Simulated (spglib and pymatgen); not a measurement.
Film: NdCuO2, R-3m, hexagonal axes (No. 166), a = b = 3.7430 Å, c = 17.0178 Å, α = β = 90.00°, γ = 120.00°.

Substrate: AlN, P6₃mc (No. 186), a = b = 3.1286 Å, c = 5.0170 Å, α = β = 90.00°, γ = 120.00°; face (001).

**Question.** How well do low-index faces of NdCuO2 match AlN (001)? Give a small common cell within about 3 % in length and 1 % in angle.

**Answer.** One answer among several that fit: lattice matching after Zur and McGill, cells up to 250 Å², about 3 % in length and 1 % in angle, strain as put on the film; geometry alone, chemistry at the interface ignored.

```csv
film face,film meshes,substrate meshes,area (Å²),side 1 (Å),side 2 (Å),angle (°),strain 1 (%),strain 2 (%)
(001),9,13,110.2,11.28,11.28,60.0,+0.5,+0.5
(100),none,–,–,–,–,–,–,–
(110),none,–,–,–,–,–,–,–
(012),10,28,237.3,6.26,37.93,90.0,+3.1,+1.3
```

AlN: Structure: Materials Project mp-661, relaxed with DFT.

The structure is the DFT-relaxed one (GGA, GGA+U or r2SCAN) of Materials Project entry mp-4886. Worked out with spglib and pymatgen to 0.01 Å.
